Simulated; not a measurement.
H$_{2}$I$_{2}$Si, charge +1, doublet, at the geometry of the source list (a state made from the parent by changing its charge; the spin is typed, not shown lowest) (all electrons, no relativity); HSE06/STO-3G.

The program was given this input:
Input for the program:
```yaml
crystal:
  periodic: [false, false, false]
  atoms:
    - {symbol: Si, position_ang: [-0.00390000, -0.26580000, 0.00550000]}
    - {symbol: I, position_ang: [2.01550000, 1.13410000, 0.00510000]}
    - {symbol: I, position_ang: [-1.98110000, 1.19200000, -0.05340000]}
    - {symbol: H, position_ang: [-0.03290000, -1.00430000, 1.25140000]}
    - {symbol: H, position_ang: [0.00240000, -1.05600000, -1.20860000]}
basis:
  gaussian:
    orbitals: STO-3G
hamiltonian:
  xc: hse06
total_charge: 1
magnetization: {spin_polarized: true, initial_magnetization: 1}
```

What does the program print? Leave out banner, timings and long lists.


```
Functional definition: HSE06
686 factors; integrals over basis functions are off by at most 1.7e-5 eV
59 factors; integrals over basis functions are off by at most 2.2e-7 eV
mean field evaluation 1: about -380745.1113 eV, gradient 1.3e1 eV
mean field evaluation 2: about -380744.6811 eV, gradient 1.5e1 eV
mean field evaluation 4: about -380746.6405 eV, gradient 2.2e-1 eV
mean field evaluation 8: about -380746.6433 eV, gradient 1.3e-2 eV
mean field evaluation 16: about -380746.6697 eV, gradient 2.5e-1 eV
mean field evaluation 32: about -380746.7301 eV, gradient 1.4e-1 eV
mean field -380746.74049310 eV, -13992.1846337114 hartree, gradient 6.0e-6 eV, S^2 0.753036; 8 other end points of the search recorded, 0 dependent functions left out
reference -380746.74051244 eV, -13992.1846344221 hartree; 61, 60 occupied and 4, 5 virtual orbitals, 686 factors
Total energy: -380746.74051244 eV, -13992.1846344221 hartree
```
